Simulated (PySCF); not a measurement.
Gas-phase reaction: 2 HBNH + 2 NH → B2H6 + 2 N2

Computed with PySCF and rigid-rotor harmonic-oscillator thermochemistry at 1 bar. † marks an energy on the PBE0/def2-TZVP geometry and frequencies. CCSD(T) freezes the core. Open shells (unrestricted): NH (multiplicity 3); the rest are closed-shell singlets. B3LYP is the form with VWN-RPA correlation. HBNH: computed as isolated molecules; such fragments, hydroxides, amides, oligomers or adducts are transient or little studied in the gas. CCSD(T) isn't extrapolated to the basis-set limit.

CCSD(T)/def2-SVP† gives ΔH°(298 K) = -755 kJ.

### Question
What do B3LYP/def2-TZVP†, ωB97M-V/def2-TZVP†, HF/def2-TZVP† give?

### Answer
B3LYP/def2-TZVP†: -727 kJ; ωB97M-V/def2-TZVP†: -770 kJ; HF/def2-TZVP†: -489 kJ. For scale, ΔH°(298 K) is -755 kJ at this level, -770 kJ at ωB97M-V/def2-TZVP†, and runs from -854 to -489 kJ over the 20 levels computed.
